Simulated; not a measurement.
HNa, charge -1, doublet, at the geometry of the source list (a state made from the parent by changing its charge; the spin is typed, not shown lowest) (a gas-phase anion, which may not be bound at this level); the program with R2SCAN/pcseg-1.

Input for the program:
Input for the program:
```yaml
crystal:
  periodic: [false, false, false]
  atoms:
    - {symbol: Na, position_ang: [0.43450000, 0.13180000, -0.63540000]}
    - {symbol: H, position_ang: [-0.43450000, -0.13180000, 0.63540000]}
basis:
  gaussian:
    orbitals: pcseg-1.json
hamiltonian:
  xc: r2scan
total_charge: -1
magnetization: {spin_polarized: true, initial_magnetization: 1}
scf: {lower_state_search: light}
```
The basis file holds pcseg-1 in the JSON format of the Basis Set Exchange.

Output, abridged:

```
Functional definition: r2SCAN
145 factors; integrals over basis functions are off by at most 2.0e-4 eV
mean field evaluation 1: about -4429.4323 eV, gradient 1.8e0 eV
mean field evaluation 2: about -4429.4590 eV, gradient 9.6e-1 eV
mean field evaluation 4: about -4429.4744 eV, gradient 2.4e-2 eV
mean field evaluation 8: about -4429.4664 eV, gradient 1.7e-2 eV
mean field evaluation 16: about -4429.4664 eV, gradient 2.5e-5 eV
mean field -4429.46643257 eV, -162.7798889969 hartree, gradient 2.5e-5 eV, S^2 0.757214; 0 other end points of the search recorded, 0 dependent functions left out
reference -4429.46648478 eV, -162.7798909154 hartree; 7, 6 occupied and 8, 9 virtual orbitals, 145 factors
Total energy: -4429.46648478 eV, -162.7798909154 hartree
```
